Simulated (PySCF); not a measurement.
Gas-phase reaction: Sb4 + 6 F2 ⇌ 4 SbF3

Method: PySCF energies (xtb for GFN2) plus ideal-gas RRHO corrections (1 bar). † marks an energy on the PBE0/def2-TZVP geometry and frequencies; other levels use their own. CCSD(T) freezes the core. All species are closed-shell singlets. Sb: scalar-relativistic def2 core potential, no spin-orbit coupling. CCSD(T) isn't extrapolated to the basis-set limit.

```csv
level,"ΔH°(298 K), kJ"
CCSD(T)/def2-TZVPP†,-3432
GFN2-xTB,[?]
M06-2X/def2-TZVP†,[?]
PBE/def2-SVP,-3117
PBE/def2-TZVP†,[?]
ωB97X-V/def2-TZVP†,-3595
```

### Question
Fill in the missing entries.

### Answer

- GFN2-xTB, ΔH°(298 K), kJ: -3326
- M06-2X/def2-TZVP†, ΔH°(298 K), kJ: -3750
- PBE/def2-TZVP†, ΔH°(298 K), kJ: -3373
